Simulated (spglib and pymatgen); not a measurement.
```cif
data_P4Pd4Sr2
_chemical_formula_sum 'Sr2 P4 Pd4'
_space_group_name_H-M_alt 'I4/mmm'
_space_group_IT_number 139
_space_group_name_Hall '-I 4 2'
_cell_length_a 4.25240
_cell_length_b 4.25240
_cell_length_c 9.76410
_cell_angle_alpha 90.000
_cell_angle_beta 90.000
_cell_angle_gamma 90.000
loop_
_atom_site_label
_atom_site_type_symbol
_atom_site_symmetry_multiplicity
_atom_site_Wyckoff_symbol
_atom_site_fract_x
_atom_site_fract_y
_atom_site_fract_z
_atom_site_occupancy
Sr1 Sr 2 a 0.00000 0.00000 0.00000 1
P1 P 4 e 0.00000 0.00000 0.38602 1
Pd1 Pd 4 d 0.00000 0.50000 0.25000 1
```

### Question
How many optical modes are there at Γ, of which symmetry, and which show in IR and Raman spectra?

### Answer
Point group 4/mmm, 5 atoms in the primitive cell, 15 modes. Γ = A1g + B1g + 2Eg + 3A2u + 3Eu. Acoustic: A2u + Eu. IR active: 2A2u + 2Eu. Raman active: A1g + B1g + 2Eg. Silent: none. (Labels as in phonopy's character tables, standard setting.)

Structure: Materials Project mp-3385, relaxed with DFT. Worked out with spglib and pymatgen to 0.01 Å.
